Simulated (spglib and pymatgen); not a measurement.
Space group R-3m, hexagonal axes (No. 166); a = b = 4.492 Å, c = 24.386 Å, α = β = 90.00°, γ = 120.00°

| atom | site | symmetry | x | y | z |
|---|---|---|---|---|---|
| Gd | 3a | -3m | 0.0000 | 0.0000 | 0.0000 |
| Tl | 3b | -3m | 0.0000 | 0.0000 | 0.5000 |
| Te | 6c | 3m | 0.0000 | 0.0000 | 0.2616 |

Q: What layers does a cut along (110) meet, and what is the surface unit cell?

A: Surface mesh 7.781 Å × 8.532 Å, angle 107.7°, area 63.25 Å². The stacking repeats (up to a lateral shift) every 2.246 Å. Layers (atoms within 0.1 Å grouped), per mesh:

| layer | height (Å) | atoms | gap to next (Å) |
|---|---|---|---|
| 1 | 0.00 | Gd Te2 Tl | 2.25 |

Coordinates from mp-1065609 of the Materials Project (computed, not measured). By spglib and pymatgen, symprec 0.01 Å.
